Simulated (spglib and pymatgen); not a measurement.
**RbCuCl₃: a form to analyse**

Space group P6₃/mmc (No. 194); a = 7.0606 Å, b = 7.0606 Å, c = 5.9746 Å, α = 90.00°, β = 90.00°, γ = 120.00°

```
atom  site  symmetry       x       y       z
----  ----  --------  ------  ------  ------
Rb      2d      -6m2  0.6667  0.3333  0.2500
Cu      2a      -3m.  0.0000  0.0000  0.0000
Cl      6h       mm2  0.1589  0.3178  0.2500
```

Problem. With the formal charges Rb +1, Cu +2, Cl -1, give the electrostatic site potentials and the Ewald energy per formula unit.

Solution. Ewald energy -34.21 eV per RbCuCl3 (-3301 kJ/mol). Potentials: Rb (2d) -8.07 V, Cu (2a) -15.57 V, Cl (6h) 9.73 V (zero of potential: the cell average). This is the point-charge term alone, without repulsion, polarisation or covalency.

Structure: Materials Project mp-569526, relaxed with DFT. By spglib and pymatgen, symprec 0.01 Å.
